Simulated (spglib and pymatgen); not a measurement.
Space group P-1 (No. 2); a = 6.976 Å, b = 7.379 Å, c = 11.210 Å, α = 106.30°, β = 107.12°, γ = 92.33°

```tsv
atom	site	symmetry	x	y	z
Gd	2i	1	0.6420	0.1236	0.7301
Gd	2i	1	0.6051	0.3527	0.2307
Mo	2i	1	0.2639	0.1843	0.8659
Mo	2i	1	0.2253	0.4090	0.3691
Br	2i	1	0.7419	0.0179	0.4836
Br	2i	1	0.8029	0.2831	0.0185
O	2i	1	0.3265	0.2721	0.0393
O	2i	1	0.0033	0.8654	0.2069
O	2i	1	0.6256	0.6546	0.2005
O	2i	1	0.6110	0.0234	0.1819
O	2i	1	0.0421	0.6372	0.6773
O	2i	1	0.3011	0.5771	0.2968
O	2i	1	0.3217	0.4942	0.5441
O	2i	1	0.3401	0.2026	0.2994
```

Task: Expand the sites to the full conventional cell.

Result: 28 atoms, in fractional coordinates:

```csv
atom,x,y,z
Gd,0.3580,0.8764,0.2699
Gd,0.6420,0.1236,0.7301
Gd,0.3949,0.6473,0.7693
Gd,0.6051,0.3527,0.2307
Mo,0.2639,0.1843,0.8659
Mo,0.7361,0.8157,0.1341
Mo,0.2253,0.4090,0.3691
Mo,0.7747,0.5910,0.6309
Br,0.2581,0.9821,0.5164
Br,0.7419,0.0179,0.4836
Br,0.1971,0.7169,0.9815
Br,0.8029,0.2831,0.0185
O,0.3265,0.2721,0.0393
O,0.6735,0.7279,0.9607
O,0.0033,0.8654,0.2069
O,0.9967,0.1346,0.7931
O,0.3744,0.3454,0.7995
O,0.6256,0.6546,0.2005
O,0.3890,0.9766,0.8181
O,0.6110,0.0234,0.1819
O,0.0421,0.6372,0.6773
O,0.9579,0.3628,0.3227
O,0.3011,0.5771,0.2968
O,0.6989,0.4229,0.7032
O,0.3217,0.4942,0.5441
O,0.6783,0.5058,0.4559
O,0.3401,0.2026,0.2994
O,0.6599,0.7974,0.7006
```

The structure is the DFT-relaxed one (GGA, GGA+U or r2SCAN) of Materials Project entry mp-1193134. Worked out with spglib and pymatgen to 0.01 Å.
